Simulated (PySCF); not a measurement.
Gas-phase reaction: TaCl3NH + H2 + Cl2 = TaCl5 + NH3

Method: PySCF energies (xtb for GFN2) plus ideal-gas RRHO corrections (1 bar). † marks an energy on the PBE0/def2-TZVP geometry and frequencies; other levels use their own. MP2 freezes the core. All species are closed-shell singlets. B3LYP is the form with VWN-RPA correlation. Ta: scalar-relativistic def2 core potential, no spin-orbit coupling. TaCl3NH: computed as isolated molecules; such fragments, hydroxides, amides, oligomers or adducts are transient or little studied in the gas. MP2 isn't extrapolated to the basis-set limit.

```json
[
 {"level": "B3LYP/def2-TZVP†", "ΔH°(298 K), kJ": "…"},
 {"level": "GFN2-xTB", "ΔH°(298 K), kJ": "…"},
 {"level": "HF/def2-TZVP†", "ΔH°(298 K), kJ": "…"},
 {"level": "MP2/def2-SVP†", "ΔH°(298 K), kJ": "-314"},
 {"level": "MP2/def2-TZVPP†", "ΔH°(298 K), kJ": "-314"},
 {"level": "PBE/def2-SVP", "ΔH°(298 K), kJ": "-329"},
 {"level": "r2SCAN/def2-TZVP†", "ΔH°(298 K), kJ": "…"},
 {"level": "ωB97M-V/def2-TZVP†", "ΔH°(298 K), kJ": "-317"}
]
```

Complete the blanks.


- B3LYP/def2-TZVP†, ΔH°(298 K), kJ: -297
- GFN2-xTB, ΔH°(298 K), kJ: -386
- HF/def2-TZVP†, ΔH°(298 K), kJ: -316
- r2SCAN/def2-TZVP†, ΔH°(298 K), kJ: -333
